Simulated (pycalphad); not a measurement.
Computed with pycalphad from the COST 507 light-alloy database (1999), at 1 atm. The data set is of 1999 and partly superseded. Diffusion is slow at the low end, where real alloys seldom reach equilibrium.

Molar enthalpy of Zn-1.138Cu (wt.%) in equilibrium (SER reference):

```
T (°C)  H (kJ/mol)           phases
------  ----------  ---------------
577          22.67           LIQUID
552          21.89           LIQUID
527          21.10           LIQUID
502          20.32           LIQUID
477          19.54           LIQUID
452          18.75           LIQUID
427          17.97           LIQUID
402          10.11           HCP_ZN
377           9.37           HCP_ZN
352           8.65           HCP_ZN
327           7.93           HCP_ZN
302           7.22  HCP_ZN + HCP_A3
277           6.50  HCP_ZN + HCP_A3
252           5.79  HCP_ZN + HCP_A3
227           5.08  HCP_ZN + HCP_A3
202           4.39  HCP_ZN + HCP_A3
177           3.70  HCP_ZN + HCP_A3
152           3.02  HCP_ZN + HCP_A3
127           2.34  HCP_ZN + HCP_A3
102           1.68  HCP_ZN + HCP_A3
77            1.02  HCP_ZN + HCP_A3
52            0.37  HCP_ZN + HCP_A3
27           -0.28  HCP_ZN + HCP_A3
```

Cooling from 427 °C to 402 °C, across the freezing range, releases 7.9 kJ/mol, or 120 J/g. The slope is 31 J/(mol K) in the liquid and 29 J/(mol K) just below the solidus, where it includes any heat of precipitation. Liquidus 421 °C, solidus 421 °C. Changes were sought between steps of 25 K, so a narrower field can be missed.

HCP_A3 is hcp; HCP_ZN is hcp (Zn). In Cu-Zn the hcp model also describes the ε phase near CuZn₄.
